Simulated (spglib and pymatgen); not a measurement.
Space group Immm (No. 71); a = 4.2244 Å, b = 6.6659 Å, c = 13.9735 Å, α = 90.00°, β = 90.00°, γ = 90.00°

```csv
atom,site,symmetry,x,y,z
Y,2d,mmm,0.0000,0.5000,0.0000
Y,4i,mm2,0.0000,0.0000,0.1295
Cu,8l,m..,0.0000,0.1900,0.3306
Ge,4j,mm2,0.0000,0.5000,0.2165
Ge,4h,m2m,0.5000,0.1914,0.0000
```

In the conventional cell, repeated periodically, the Ge atom at (0.5000, 0.1914, 0.0000) of the first cell is removed; no atom relaxes.

**Question.** Give the symmetry of the changed crystal and its independent sites.

**Answer.** Orthorhombic, point group mm2 (order 4, from 8), Pearson symbol oP21. Geometry alone; nothing is said of energy. Sites in one of the equivalent settings:

Space group Pmm2 (No. 25); a = 4.224 Å, b = 13.974 Å, c = 6.666 Å, α = 90.00°, β = 90.00°, γ = 90.00°

```json
[
 {"atom": "Y", "site": "1a", "symmetry": "mm2", "x": "0.0000", "y": "0.0000", "z": "0.5000"},
 {"atom": "Y", "site": "2g", "symmetry": "m..", "x": "0.0000", "y": "0.1295", "z": "0.0000"},
 {"atom": "Y", "site": "2h", "symmetry": "m..", "x": "0.5000", "y": "0.3705", "z": "0.5000"},
 {"atom": "Cu", "site": "2g", "symmetry": "m..", "x": "0.0000", "y": "0.3306", "z": "0.1900"},
 {"atom": "Cu", "site": "2h", "symmetry": "m..", "x": "0.5000", "y": "0.1694", "z": "0.3100"},
 {"atom": "Cu", "site": "2g", "symmetry": "m..", "x": "0.0000", "y": "0.3306", "z": "0.8100"},
 {"atom": "Cu", "site": "2h", "symmetry": "m..", "x": "0.5000", "y": "0.1694", "z": "0.6900"},
 {"atom": "Ge", "site": "2g", "symmetry": "m..", "x": "0.0000", "y": "0.2164", "z": "0.5000"},
 {"atom": "Ge", "site": "2h", "symmetry": "m..", "x": "0.5000", "y": "0.2835", "z": "0.0000"},
 {"atom": "Ge", "site": "1c", "symmetry": "mm2", "x": "0.5000", "y": "0.0000", "z": "0.1914"},
 {"atom": "Y", "site": "1d", "symmetry": "mm2", "x": "0.5000", "y": "0.5000", "z": "0.0000"},
 {"atom": "Ge", "site": "1b", "symmetry": "mm2", "x": "0.0000", "y": "0.5000", "z": "0.6914"},
 {"atom": "Ge", "site": "1b", "symmetry": "mm2", "x": "0.0000", "y": "0.5000", "z": "0.3086"}
]
```

The structure is the DFT-relaxed one (GGA, GGA+U or r2SCAN) of Materials Project entry mp-1103265. Worked out with spglib and pymatgen to 0.01 Å.
